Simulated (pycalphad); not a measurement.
**Freezing of Al-Zn-Sn alloys with rising Sn**

Source of the numbers: pycalphad with the COST 507 light-alloy database (1999); pressure 1 atm. The data set is of 1999 and partly superseded. Phase fractions are per mole of atoms.

Scheil-Gulliver runs (no diffusion in the solid, steps of 2 K) beside full equilibrium.

```
alloy                      liquidus (K)  Scheil, half solid (K)  Scheil, 80 % solid (K)  Scheil, invariant end (K)  liquid left at that end  equilibrium solidus (K)
-------------------------  ------------  ----------------------  ----------------------  -------------------------  -----------------------  -----------------------
Al-4.045Zn-17.79Sn (wt.%)           900                     880                     850                        471                     0.05                      488
Al-3.785Zn-24.97Sn (wt.%)           891                     869                     838                        471                     0.07                      488
Al-3.556Zn-31.28Sn (wt.%)           883                     862                     821                        471                     0.08                      488
```
